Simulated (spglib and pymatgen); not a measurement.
A powder of Tm(NiGe)2 is tetragonal.

Simulated powder pattern, Cu Kα, λ = 1.54184 Å (kinematic, ideal powder, no thermal factors, no anomalous dispersion; the 18 strongest lines at most, above 1 %, up to 2θ = 90°):

```tsv
2θ (°)	I/Imax (%)
24.04	14
31.57	31
35.75	99
36.76	100
37.20	6.4
45.25	65
49.57	5.2
52.55	29
58.97	47
59.96	6.1
65.92	20
66.78	19
71.81	23
74.93	5.7
77.32	10
77.93	21
79.27	5.9
89.08	6.8
```

**Question.** What lattice and cell parameters give these lines?

**Answer.** Centring I, a = 4.0078 Å, b = 4.0078 Å, c = 9.6687 Å, α = 90.00°, β = 90.00°, γ = 90.00°. Lines: 24.04° (101), 31.57° (110), 35.75° (103), 36.76° (112), 37.20° (004), 45.25° (200), 49.57° (114), 52.55° (105), 58.97° (213), 59.96° (204), 65.92° (220), 66.78° (116), 71.81° (215), 74.93° (310), 77.32° (303), 77.93° (312), 79.27° (008), 89.08° (305). The structure behind the pattern has space group I4/mmm (No. 139); the lines alone need not fix it.

Coordinates from mp-4195 of the Materials Project (computed, not measured). Worked out with spglib and pymatgen to 0.01 Å.
